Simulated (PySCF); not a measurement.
Gas-phase reaction: 2 Si2N + SiH2Cl2 + 6 H2 → 2 SiH2ClNH2 + c-Si3H6

Energies from PySCF, thermal terms from the rigid-rotor harmonic-oscillator model, ideal gas at 1 bar. † marks an energy on the PBE0/def2-TZVP geometry and frequencies; other levels use their own. 6-31G* has spherical d functions here. Open shells (unrestricted): Si2N (multiplicity 2, electronic degeneracy 4); the rest are closed-shell singlets. Spin-orbit splitting is ignored; it lowers the true energy and changes the entropy of Si2N. B3LYP is the form with VWN-RPA correlation. SiH2ClNH2, c-Si3H6: computed as isolated molecules; such fragments, hydroxides, amides, oligomers or adducts are transient or little studied in the gas. The harmonic model lacks anharmonicity and excited electronic states, which grow with temperature; levels with a mode under 35 cm⁻¹ are left out. Internal rotation in SiH2ClNH2 is treated as a harmonic vibration of one conformer, which makes the entropy rough.

```json
[
 {"level": "B3LYP/6-31G*", "ΔE electronic, kJ": "-687", "ΔH°(298 K), kJ": "-598", "ΔS°(298 K), J/K": "-691", "ΔG°(1400 K), kJ": "399"},
 {"level": "M06-2X/def2-TZVP†", "ΔE electronic, kJ": "-746", "ΔH°(298 K), kJ": "-658", "ΔS°(298 K), J/K": "-693", "ΔG°(1400 K), kJ": "340"},
 {"level": "PBE0/def2-SVP†", "ΔE electronic, kJ": "-894", "ΔH°(298 K), kJ": "-806", "ΔS°(298 K), J/K": "-693", "ΔG°(1400 K), kJ": "191"},
 {"level": "PBE0/def2-TZVP", "ΔE electronic, kJ": "-856", "ΔH°(298 K), kJ": "-767", "ΔS°(298 K), J/K": "-693", "ΔG°(1400 K), kJ": "230"},
 {"level": "r2SCAN/def2-TZVP†", "ΔE electronic, kJ": "-815", "ΔH°(298 K), kJ": "-727", "ΔS°(298 K), J/K": "-693", "ΔG°(1400 K), kJ": "270"},
 {"level": "LDA/def2-TZVP†", "ΔE electronic, kJ": "-954", "ΔH°(298 K), kJ": "-866", "ΔS°(298 K), J/K": "-693", "ΔG°(1400 K), kJ": "131"},
 {"level": "ωB97M-V/def2-TZVP†", "ΔE electronic, kJ": "-787", "ΔH°(298 K), kJ": "-698", "ΔS°(298 K), J/K": "-693", "ΔG°(1400 K), kJ": "299"},
 {"level": "ωB97X-V/def2-TZVP†", "ΔE electronic, kJ": "-888", "ΔH°(298 K), kJ": "-799", "ΔS°(298 K), J/K": "-693", "ΔG°(1400 K), kJ": "198"}
]
```
ΔH° is lowest at LDA/def2-TZVP† and highest at B3LYP/6-31G*. No reference value is set beside these.
